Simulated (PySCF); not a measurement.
C$_{3}$H$_{9}$O (SMILES CC(C)[OH2+]), charge +1, singlet, at a GFN2-xTB geometry, with bond 11-5 at 1.3 times its length. Base run: PBE0/6-31G* (PySCF).

Input for PySCF:
```python
from pyscf import gto, scf, dft

mol = gto.Mole()
mol.atom = '''
    O     0.08715392    1.33685572   -0.19631696
    C    -0.00283550   -0.06602501    0.39656215
    H     0.92922117    1.77037076    0.05471356
    H     0.00850047    0.04352489    1.48508442
    C    -1.31246006   -0.63431421   -0.08968521
    C     1.21739225   -0.80065399   -0.09929074
    H    -1.33230123   -0.68098198   -1.17526157
    H     1.22274367   -0.84897819   -1.18496275
    H    -2.16080137   -0.05243261    0.26311362
    H     2.13726122   -0.33503360    0.24679442
    H    -1.46133599   -1.94774958    0.40693407
    H     1.20152459   -1.81747536    0.28234952
    H    -0.68898007    1.87676876    0.06085766
'''
mol.basis = '6-31g*'
mol.charge = 1
mol.verbose = 4
mol.build()

mf = dft.RKS(mol)
mf.xc = 'pbe0'
mf.kernel()
```

Each row names what was changed in the base input (with any setting that the change needs).

| change | ΔE vs base (µEh) | SCF cycles | outcome |
|---|---|---|---|
| base | 0.0 | 9 | converged |
| DIIS = ADIIS | 0.0 | 11 | converged |
| conv_tol = 1e-6 | 0.0 | 7 | converged |
| level_shift = 1.0 (with mf.max_cycle = 100) | 0.0 | 23 | converged |
| conv_tol = 1e-4 | 0.2 | 6 | converged |
| solver = newton; init_guess = 1e | 0.0 | - | converged |
| diis_space = 20 | 0.0 | 9 | converged |
| conv_tol_grad = 1e-7 | 0.0 | 13 | converged |
| init_guess = mod_huckel | 0.0 | 12 | converged |
| conv_tol = 1e-12 | 0.0 | 12 | converged |
| init_guess = atom | 0.0 | 9 | converged |
| init_guess = huckel | 0.0 | 11 | converged |
| DIIS = EDIIS | - | 50 | not converged |
